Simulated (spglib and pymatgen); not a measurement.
**Ho5Zr3(Ni4As3)4 structure problem**

Space group P-62m (No. 189); a = 12.780 Å, b = 12.780 Å, c = 3.899 Å, α = 90.00°, β = 90.00°, γ = 120.00°

```tsv
atom	site	symmetry	x	y	z
Ho	3g	m2m	0.8191	0.8191	0.5000
Ho	2c	-6..	0.3333	0.6667	0.0000
Zr	3f	m2m	0.0000	0.5626	0.0000
Ni	3g	m2m	0.2764	0.2764	0.5000
Ni	6j	m..	0.1917	0.3737	0.0000
Ni	6k	m..	0.1209	0.4810	0.5000
Ni	1a	-62m	0.0000	0.0000	0.0000
As	3f	m2m	0.1774	0.1774	0.0000
As	6k	m..	0.3082	0.4810	0.5000
As	3f	m2m	0.0000	0.3540	0.0000
```

Primitive lattice vectors (Å):
```
12.7798   0.0000   0.0000
-6.3899  11.0676   0.0000
 0.0000   0.0000   3.8994
```

**Question.** Compute the reciprocal basis b1, b2, b3 (a_i·b_j = 2π δ_ij).

**Answer.** rows in 1/Å:
```
0.4917  0.2839  0.0000
0.0000  0.5677  0.0000
0.0000  0.0000  1.6113
```

Zone volume 0.4497 Å⁻³.

**Question.** Reduce the Γ-centred 4×4×10 Monkhorst–Pack mesh by symmetry and time reversal: how many points are left?

**Answer.** 24 of 160.

**Question.** Which high-symmetry points and path would a band plot use?

**Answer.** One answer among several that fit: the path of Hinuma et al. (seekpath, lattice type hP2): Γ–M, M–K, K–Γ, Γ–A, A–L, L–H, H–A, L–M, H–K.

```csv
point,k1,k2,k3
Γ,0.0000,0.0000,0.0000
M,0.5000,0.0000,0.0000
K,0.3333,0.3333,0.0000
A,0.0000,0.0000,0.5000
L,0.5000,0.0000,0.5000
H,0.3333,0.3333,0.5000
```

Coordinates from mp-1205128 of the Materials Project (computed, not measured). Analysis: spglib and pymatgen, 0.01 Å.
